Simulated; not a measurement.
System: NaH (charge -1, doublet). SMILES of the parent species: [NaH]
Structure (B3LYP-D3(BJ)/def2-TZVP minimum search):
```xyz
2

Na     0.0000     0.0000    -0.1694
H      0.0000     0.0000     1.8633
```
Charge -1, spin multiplicity 2.

Parts of the frozen-core correlation energy in def2-SVP (hartree). Frozen orbitals: 5; correlated occupied orbitals by spin: 2 and 1; virtual: 13 and 14. Open shells are spin-unrestricted. No spin-orbit coupling. No relativistic terms.

```json
[
 {"term": "reference (HF)", "value": "-162.32296"},
 {"term": "MP2 opposite-spin", "value": "-0.02016"},
 {"term": "MP2 same-spin", "value": "-0.00024"},
 {"term": "CCSD correlation", "value": "-0.02855"},
 {"term": "(T)", "value": "-0.00025"},
 {"term": "CCSDT minus CCSD(T)", "value": "-0.00017"},
 {"term": "T1 diagnostic", "value": "0.022"},
 {"term": "largest doubles amplitude", "value": "0.060"},
 {"term": "<S^2> of the reference", "value": "0.759"}
]
```
